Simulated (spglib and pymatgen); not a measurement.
## LaCrO3: one structure

```
CELL_PARAMETERS angstrom
      5.50572     0.00000     0.00000
      0.00000     7.78599     0.00000
      0.00000     0.00000     5.51975
ATOMIC_POSITIONS crystal
  La 0.02882 0.75000 0.49442
  La 0.97118 0.25000 0.50558
  La 0.47118 0.25000 0.99442
  La 0.52882 0.75000 0.00558
  Cr 0.00000 0.50000 0.00000
  Cr 0.50000 0.50000 0.50000
  Cr 0.50000 0.00000 0.50000
  Cr 0.00000 0.00000 0.00000
  O  0.71750 0.46149 0.78210
  O  0.28250 0.53851 0.21790
  O  0.78250 0.53851 0.28210
  O  0.21750 0.46149 0.71790
  O  0.21750 0.03851 0.71790
  O  0.78250 0.96149 0.28210
  O  0.28250 0.96149 0.21790
  O  0.71750 0.03851 0.78210
  O  0.51191 0.25000 0.42786
  O  0.48809 0.75000 0.57214
  O  0.98809 0.75000 0.92786
  O  0.01191 0.25000 0.07214
```

Task: Give it as an XYZ file.

Result: 
```xyz
20
Lattice="5.5057 0.0000 0.0000 0.0000 7.7860 0.0000 0.0000 0.0000 5.5198" Properties=species:S:1:pos:R:3 pbc="T T T"
La     0.1587     5.8395     2.7291
La     5.3470     1.9465     2.7907
La     2.5942     1.9465     5.4889
La     2.9115     5.8395     0.0308
Cr     0.0000     3.8930     0.0000
Cr     2.7529     3.8930     2.7599
Cr     2.7529     0.0000     2.7599
Cr     0.0000     0.0000     0.0000
O      3.9504     3.5932     4.3170
O      1.5554     4.1928     1.2028
O      4.3082     4.1928     1.5571
O      1.1975     3.5932     3.9626
O      1.1975     0.2998     3.9626
O      4.3082     7.4862     1.5571
O      1.5554     7.4862     1.2028
O      3.9504     0.2998     4.3170
O      2.8184     1.9465     2.3617
O      2.6873     5.8395     3.1581
O      5.4401     5.8395     5.1216
O      0.0656     1.9465     0.3982
```

Coordinates from mp-19281 of the Materials Project (computed, not measured). Analysis: spglib and pymatgen, 0.01 Å.
